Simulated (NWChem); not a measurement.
System: C₄H₅ cation

NWChem input:

```
start job
memory heap 200 mb stack 900 mb global 1100 mb
charge 1
geometry units angstroms noautosym nocenter noautoz
  C     -0.197292    -1.859660     0.000000
  C      0.160186    -0.621356     0.000000
  C      0.560281     0.700087     0.000000
  C     -0.393081     1.700059     0.000000
  H     -0.356730    -2.416183    -0.948613
  H     -0.356730    -2.416183     0.948613
  H      1.640953     0.935415     0.000000
  H     -1.471568     1.464676     0.000000
  H     -0.093801     2.763083     0.000000
end
basis spherical
  * library def2-svp
end
dft
  xc m05-2x
  iterations 150
end
cosmo
  dielec 2.0
end
task dft energy
```

Geometry: optimised at PBE-D3(BJ)/def2-SVP.

Level: M05-2X/def2-SVP with COSMO at NWChem's default radii, gas-phase geometry; the question gives the dielectric constant. Reactions with the solvent are ignored.

Give the results of this calculation. (M05-2X/def2-SVP, COSMO on the gas-phase geometry.) Quantities: electrostatic solvation energy (kcal/mol).

The electrostatic solvation energy (kcal/mol) is -29.7.
